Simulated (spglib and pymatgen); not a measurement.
Space group Fd-3m, origin choice 1 (No. 227); a = 7.4918 Å, b = 7.4918 Å, c = 7.4918 Å, α = 90.00°, β = 90.00°, γ = 90.00°

| atom | site | symmetry | x | y | z |
|---|---|---|---|---|---|
| Tm | 8b | -43m | 0.5000 | 0.5000 | 0.5000 |
| Ir | 16c | .-3m | 0.1250 | 0.1250 | 0.1250 |

Problem. Expand the sites to the full conventional cell.

Solution. 24 atoms, in fractional coordinates:

| atom | x | y | z |
|---|---|---|---|
| Tm | 0.0000 | 0.0000 | 0.5000 |
| Tm | 0.0000 | 0.5000 | 0.0000 |
| Tm | 0.2500 | 0.2500 | 0.7500 |
| Tm | 0.2500 | 0.7500 | 0.2500 |
| Tm | 0.5000 | 0.0000 | 0.0000 |
| Tm | 0.5000 | 0.5000 | 0.5000 |
| Tm | 0.7500 | 0.2500 | 0.2500 |
| Tm | 0.7500 | 0.7500 | 0.7500 |
| Ir | 0.1250 | 0.1250 | 0.1250 |
| Ir | 0.1250 | 0.3750 | 0.3750 |
| Ir | 0.1250 | 0.6250 | 0.6250 |
| Ir | 0.1250 | 0.8750 | 0.8750 |
| Ir | 0.3750 | 0.1250 | 0.3750 |
| Ir | 0.3750 | 0.3750 | 0.1250 |
| Ir | 0.3750 | 0.6250 | 0.8750 |
| Ir | 0.3750 | 0.8750 | 0.6250 |
| Ir | 0.6250 | 0.1250 | 0.6250 |
| Ir | 0.6250 | 0.3750 | 0.8750 |
| Ir | 0.6250 | 0.6250 | 0.1250 |
| Ir | 0.6250 | 0.8750 | 0.3750 |
| Ir | 0.8750 | 0.1250 | 0.8750 |
| Ir | 0.8750 | 0.3750 | 0.6250 |
| Ir | 0.8750 | 0.6250 | 0.3750 |
| Ir | 0.8750 | 0.8750 | 0.1250 |

Structure: Materials Project mp-30743, relaxed with DFT. (spglib and pymatgen; tolerance 0.01 Å.)
